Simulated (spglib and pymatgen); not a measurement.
Simulated powder pattern, Co Kα, λ = 1.79026 Å (kinematic, ideal powder, no thermal factors, no anomalous dispersion; the 14 strongest lines at most, above 1 %, up to 2θ = 90°):

```json
[
 {"2θ (°)": "11.94", "I/Imax (%)": "51"},
 {"2θ (°)": "17.94", "I/Imax (%)": "100"},
 {"2θ (°)": "18.08", "I/Imax (%)": "48"},
 {"2θ (°)": "25.31", "I/Imax (%)": "33"},
 {"2θ (°)": "31.65", "I/Imax (%)": "25"},
 {"2θ (°)": "33.64", "I/Imax (%)": "30"},
 {"2θ (°)": "34.62", "I/Imax (%)": "76"},
 {"2θ (°)": "36.10", "I/Imax (%)": "64"},
 {"2θ (°)": "36.61", "I/Imax (%)": "33"},
 {"2θ (°)": "44.04", "I/Imax (%)": "30"},
 {"2θ (°)": "46.45", "I/Imax (%)": "24"},
 {"2θ (°)": "55.79", "I/Imax (%)": "43"},
 {"2θ (°)": "56.23", "I/Imax (%)": "22"},
 {"2θ (°)": "60.29", "I/Imax (%)": "18"}
]
```

Task: Which structure gives this pattern?
A) Os(SeBr6)2, C2/m (No. 12), a = 14.1744 Å, b = 11.3965 Å, c = 6.6788 Å, α = γ = 90.00°, β = 112.14°
B) Pd(Se3Br)2, P-1 (No. 2), a = 5.1832 Å, b = 7.7761 Å, c = 8.2568 Å, α = 65.39°, β = 80.04°, γ = 85.64°
C) SbSeBr, Pnma (No. 62), a = 8.4918 Å, b = 4.0408 Å, c = 10.7135 Å, α = β = γ = 90.00°
D) Tl5Se2Br, I4/mcm (No. 140), a = b = 8.7254 Å, c = 13.1235 Å, α = β = γ = 90.00°

Result: A, Os(SeBr6)2, C2/m (No. 12), a = 14.1744 Å, b = 11.3965 Å, c = 6.6788 Å, α = γ = 90.00°, β = 112.14°

Other candidates: Tl5Se2Br, DFT-relaxed, Materials Project mp-28921; SbSeBr, DFT-relaxed, Materials Project mp-1209072; Pd(Se3Br)2, DFT-relaxed, Materials Project mp-2422143.

Coordinates from mp-1104676 of the Materials Project (computed, not measured). Analysis: spglib and pymatgen, 0.01 Å.
